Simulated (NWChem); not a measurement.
A series in which one site is exchanged, each optimised at PBE0/def2-SVP with NWChem, gas phase unless a solvent is named. This build's default masses of Se (78.918 u) and Br (79.917 u) are each other's, which moves their modes by up to 0.6 %. For some, no frequency run checked for a minimum. def2 effective core potentials on I; no spin-orbit coupling.

A: [O+]#[C-]->[Cu][I] (CCuIO; site = I)
B: [F][Cu]<-[C-]#[O+] (CCuFO; site = F)
C: [O+]#[C-]->[CuH] (CHCuO; site = H)
D: [O+]#[C-]->[Cu][Br] (CBrCuO; site = Br)

Values for A:

* **orbital gap (eV), PBE0/def2-SVP**: 4.21
* **vertical ionisation energy, ΔSCF, PBE0/def2-SVP (eV)**: 8.97
* **static polarisability, PBE0/def2-SVPD (bohr³)**: 78.8
* **lowest singlet excitation, PBE0/def2-SVPD, TDA (eV)**: 3.14

**Question.** How do these values change for the other members?

**Answer.** 
| change from A | B | C | D |
|---|---|---|---|
| orbital gap (eV), PBE0/def2-SVP | +1.52 | +0.34 | +0.44 |
| vertical ionisation energy, ΔSCF, PBE0/def2-SVP (eV) | +1.45 | +0.09 | +0.61 |
| static polarisability, PBE0/def2-SVPD (bohr³) | -44.2 | -36.5 | -16.8 |
| lowest singlet excitation, PBE0/def2-SVPD, TDA (eV) | +0.96 | -0.02 | +0.43 |
